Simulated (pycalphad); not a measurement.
Computed with pycalphad from the COST 507 light-alloy database (1999), at 1 atm. These are 1990s assessments: newer ones move some temperatures and phases. Kinetics are ignored, which matters at the lower temperatures.

Problem. How does the equilibrium phase assembly of Zr-0.1931Al (wt.%) change on cooling from 2027 °C to 227 °C?

Solution. 
| T (°C) | phases above | phases below |
|---|---|---|
| 1846.5 | liquid | bcc + liquid |
| 1826.6 | bcc + liquid | bcc |
| 870.3 | bcc | bcc + hcp |
| 869.7 | bcc + hcp | hcp |
Changes were sought between steps of 75 K, so a narrower field can be missed.
